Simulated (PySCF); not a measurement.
Gas-phase reaction: 2 C₂H₆ + CH₃OCH₃ = 2 C₃H₈ + H₂O

Computed with PySCF (xtb for GFN2) and rigid-rotor harmonic-oscillator thermochemistry at 1 bar. The comparison is the NASA 1993 polynomial table, which mixes measured and estimated data. † marks an energy on the PBE0/def2-TZVP geometry and frequencies; other levels use their own. All species are closed-shell singlets. B3LYP is the form with VWN-RPA correlation. The harmonic model lacks anharmonicity and excited electronic states, which grow with temperature; levels with a mode under 35 cm⁻¹ are left out. Internal rotation in C₂H₆, CH₃OCH₃, C₃H₈ is treated as a harmonic vibration of one conformer, which makes the entropy rough.

```tsv
level	ΔH°(298 K), kJ	minus table	ΔG°(1200 K), kJ
table	-99.4	-	-111.5
B3LYP/def2-TZVP†	-68.7	30.7	-82.6
GFN2-xTB	-28.1	71.3	-41.4
HF/def2-TZVP†	-66.2	33.2	-80.2
r2SCAN/def2-TZVP†	-79.7	19.7	-93.6
LDA/def2-TZVP†	-84.3	15.1	-98.3
ωB97M-V/def2-TZVP†	-84.2	15.2	-98.1
ωB97X-V/def2-TZVP†	-78.9	20.5	-92.8
```
